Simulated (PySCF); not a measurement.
Gas-phase reaction: 3 SiH + 3 C3H7 (n-propyl) → 3 vinylsilane + C3H6 (propylene)

Method: PySCF energies plus ideal-gas RRHO corrections (1 bar). † marks an energy on the PBE0/def2-TZVP geometry and frequencies; other levels use their own. MP2 freezes the core. 6-31G* has spherical d functions here. Open shells (unrestricted): SiH (multiplicity 2), C3H7 (n-propyl) (multiplicity 2); the rest are closed-shell singlets. Spin-orbit splitting is ignored; it lowers the true energy and changes the entropy of SiH. MP2 isn't extrapolated to the basis-set limit.

HF/6-31G* gives ΔH°(298 K) = -750 kJ.

Question: What do M06-2X/def2-TZVP†, PBE/def2-TZVP†, MP2/def2-SVP† give?

Answer: M06-2X/def2-TZVP†: -1095 kJ; PBE/def2-TZVP†: -1070 kJ; MP2/def2-SVP†: -1065 kJ. For scale, ΔH°(298 K) is -750 kJ at this level, -1112 kJ at ωB97M-V/def2-TZVP†, and runs from -1230 to -750 kJ over the 19 levels computed († marks an energy on the PBE0/def2-TZVP geometry).
